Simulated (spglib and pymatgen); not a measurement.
Space group P6₃/mcm (No. 193); a = b = 7.3200 Å, c = 5.0677 Å, α = β = 90.00°, γ = 120.00°

```json
[
 {"atom": "Si", "site": "6g", "symmetry": "m2m", "x": "0.6071", "y": "0.6071", "z": "0.2500"},
 {"atom": "Mo", "site": "4d", "symmetry": "3.2", "x": "0.3333", "y": "0.6667", "z": "0.0000"},
 {"atom": "Mo", "site": "6g", "symmetry": "m2m", "x": "0.2398", "y": "0.2398", "z": "0.2500"}
]
```

Which lines does a powder of this crystal give with Mo Kα radiation (λ = 0.71073 Å)?

Simulated powder pattern, Mo Kα, λ = 0.71073 Å (kinematic, ideal powder, no thermal factors, no anomalous dispersion; the 30 strongest lines at most, above 1 %, up to 2θ = 45°):

| 2θ (°) | d (Å) | I/Imax (%) | hkl |
|---|---|---|---|
| 11.14 | 3.660 | 8.6 | (1 1 -2 0) |
| 12.87 | 3.170 | 27 | (2 0 -2 0) |
| 13.76 | 2.967 | 28 | (1 1 -2 1) |
| 16.12 | 2.534 | 7.4 | (0002) |
| 17.06 | 2.396 | 50 | (2 1 -3 0) |
| 17.37 | 2.353 | 40 | (1 0 -1 2) |
| 18.88 | 2.166 | 100 | (2 1 -3 1) |
| 19.36 | 2.113 | 38 | (3 0 -3 0) |
| 19.64 | 2.083 | 78 | (1 1 -2 2) |
| 27.72 | 1.484 | 26 | (2 2 -4 2) |
| 28.29 | 1.454 | 4.8 | (3 2 -5 0) |
| 28.48 | 1.445 | 11 | (3 1 -4 2) |
| 29.45 | 1.398 | 15 | (3 2 -5 1) |
| 29.77 | 1.383 | 21 | (4 1 -5 0) |
| 29.83 | 1.381 | 26 | (2 1 -3 3) |
| 30.67 | 1.344 | 27 | (4 0 -4 2) |
| 32.58 | 1.267 | 9.2 | (0004) |
| 34.51 | 1.198 | 7.2 | (4 2 -6 0) |
| 34.87 | 1.186 | 8.9 | (3 3 -6 1) |
| 36.53 | 1.134 | 13 | (5 0 -5 2) |
| 37.00 | 1.120 | 9.8 | (2 1 -3 4) |
| 37.31 | 1.111 | 5.8 | (5 1 -6 1) |
| 37.62 | 1.102 | 6.8 | (3 2 -5 3) |
| 37.72 | 1.099 | 10 | (3 3 -6 2) |
| 38.18 | 1.087 | 9.6 | (3 0 -3 4) |
| 41.84 | 0.995 | 5.9 | (5 2 -7 1) |
| 42.74 | 0.975 | 5.6 | (6 0 -6 2) |
| 44.31 | 0.942 | 9.0 | (5 2 -7 2) |
| 44.71 | 0.934 | 11 | (4 1 -5 4) |
| 44.75 | 0.933 | 6.9 | (2 1 -3 5) |

The structure is the DFT-relaxed one (GGA, GGA+U or r2SCAN) of Materials Project entry mp-1188373. By spglib and pymatgen, symprec 0.01 Å.
